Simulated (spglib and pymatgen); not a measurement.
```cif
data_Ta18Te36
_chemical_formula_sum 'Ta18 Te36'
_space_group_name_H-M_alt 'C2/m'
_space_group_IT_number 12
_space_group_name_Hall '-C 2y'
_cell_length_a 15.40085
_cell_length_b 11.01312
_cell_length_c 9.63461
_cell_angle_alpha 90.000
_cell_angle_beta 112.501
_cell_angle_gamma 90.000
loop_
_space_group_symop_operation_xyz
  'x, y, z'
  '-x, -y, -z'
  '-x, y, -z'
  'x, -y, z'
  'x+1/2, y+1/2, z'
  '-x+1/2, -y+1/2, -z'
  '-x+1/2, y+1/2, -z'
  'x+1/2, -y+1/2, z'
loop_
_atom_site_label
_atom_site_type_symbol
_atom_site_symmetry_multiplicity
_atom_site_Wyckoff_symbol
_atom_site_fract_x
_atom_site_fract_y
_atom_site_fract_z
_atom_site_occupancy
Ta1 Ta 8 j 0.14060 0.16190 0.28780 1
Ta2 Ta 4 i 0.13870 0.50000 0.29160 1
Ta3 Ta 4 g 0.00000 0.30310 0.00000 1
Ta4 Ta 2 a 0.00000 0.00000 0.00000 1
Te1 Te 8 j 0.20890 0.16640 0.61810 1
Te2 Te 4 i 0.29420 0.00000 0.37960 1
Te3 Te 8 j 0.15010 0.16110 0.01530 1
Te4 Te 4 i 0.00980 0.00000 0.30580 1
Te5 Te 8 j 0.01090 0.32940 0.30350 1
Te6 Te 4 i 0.13200 0.50000 0.01480 1
```

Q: How many optical modes are there at Γ, of which symmetry, and which show in IR and Raman spectra?

A: Point group 2/m, 27 atoms in the primitive cell, 81 modes. Γ = 21Ag + 18Bg + 18Au + 24Bu. Acoustic: Au + 2Bu. IR active: 17Au + 22Bu. Raman active: 21Ag + 18Bg. Silent: none. (Labels as in phonopy's character tables, standard setting.)

Coordinates from mp-1967 of the Materials Project (computed, not measured). Analysis: spglib and pymatgen, 0.01 Å.
